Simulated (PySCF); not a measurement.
Gas-phase reaction: AlH3 + 2 Cl ⇌ AlH2Cl + HCl

Method: PySCF energies (xtb for GFN2) plus ideal-gas RRHO corrections (1 bar). † marks an energy on the PBE0/def2-TZVP geometry and frequencies; other levels use their own. MP2 freezes the core. 6-31G* has spherical d functions here. Open shells (unrestricted): Cl (multiplicity 2); the rest are closed-shell singlets. GFN2 has no spin-polarisation term. Spin-orbit splitting is ignored; it lowers the true energy and changes the entropy of Cl. B3LYP is the form with VWN-RPA correlation. AlH3, AlH2Cl: computed as isolated molecules; such fragments, hydroxides, amides, oligomers or adducts are transient or little studied in the gas. MP2 isn't extrapolated to the basis-set limit.

```json
[
 {"level": "B3LYP/def2-TZVP†", "ΔH°(298 K), kJ": "-556"},
 {"level": "BLYP/def2-TZVP†", "ΔH°(298 K), kJ": "-553"},
 {"level": "GFN2-xTB", "ΔH°(298 K), kJ": "?"},
 {"level": "HF/6-31G*", "ΔH°(298 K), kJ": "-400"},
 {"level": "M06-2X/def2-TZVP†", "ΔH°(298 K), kJ": "-588"},
 {"level": "MP2/def2-SVP†", "ΔH°(298 K), kJ": "?"},
 {"level": "PBE/def2-SVP", "ΔH°(298 K), kJ": "-586"},
 {"level": "PBE0/def2-SVP†", "ΔH°(298 K), kJ": "?"},
 {"level": "PBE0/def2-TZVP", "ΔH°(298 K), kJ": "-580"},
 {"level": "LDA/def2-TZVP†", "ΔH°(298 K), kJ": "?"},
 {"level": "ωB97X-V/def2-TZVP†", "ΔH°(298 K), kJ": "-578"}
]
```

Problem. Fill in the missing entries.

Solution. 
- GFN2-xTB, ΔH°(298 K), kJ: -551
- MP2/def2-SVP†, ΔH°(298 K), kJ: -554
- PBE0/def2-SVP†, ΔH°(298 K), kJ: -573
- LDA/def2-TZVP†, ΔH°(298 K), kJ: -671
